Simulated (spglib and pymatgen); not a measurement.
Space group Pnma (No. 62); a = 10.1969 Å, b = 6.0255 Å, c = 4.7628 Å, α = 90.00°, β = 90.00°, γ = 90.00°

| atom | site | symmetry | x | y | z |
|---|---|---|---|---|---|
| Li | 4b | -1 | 0.0000 | 0.0000 | 0.5000 |
| Co | 4c | .m. | 0.2757 | 0.2500 | 0.4803 |
| P | 4c | .m. | 0.0929 | 0.2500 | 0.9118 |
| O | 4c | .m. | 0.0997 | 0.2500 | 0.2345 |
| O | 4c | .m. | 0.0503 | 0.7500 | 0.2027 |
| O | 8d | 1 | 0.1623 | 0.0448 | 0.7710 |

List the spots of the zero-order Laue zone for the beam along [010].

one of each Friedel pair, out to 0.51 1/Å (kinematic intensities, thin crystal, no double diffraction; above 0.5 % of the strongest):

| hkl | g (1/Å) | d (Å) | I (%) |
|---|---|---|---|
| 200 | 0.196 | 5.098 | 8.9 |
| 101 | 0.232 | 4.315 | 68 |
| 1 0 -1 | 0.232 | 4.315 | 68 |
| 201 | 0.287 | 3.480 | 42 |
| 2 0 -1 | 0.287 | 3.480 | 42 |
| 301 | 0.361 | 2.767 | 81 |
| 3 0 -1 | 0.361 | 2.767 | 81 |
| 400 | 0.392 | 2.549 | 4.3 |
| 102 | 0.431 | 2.319 | 39 |
| 1 0 -2 | 0.431 | 2.319 | 39 |
| 401 | 0.445 | 2.248 | 86 |
| 4 0 -1 | 0.445 | 2.248 | 86 |
| 202 | 0.463 | 2.158 | 29 |
| 2 0 -2 | 0.463 | 2.158 | 29 |
| 302 | 0.513 | 1.950 | 2.0 |
| 3 0 -2 | 0.513 | 1.950 | 2.0 |

Structure: Materials Project mp-18915, relaxed with DFT. Analysis: spglib and pymatgen, 0.01 Å.
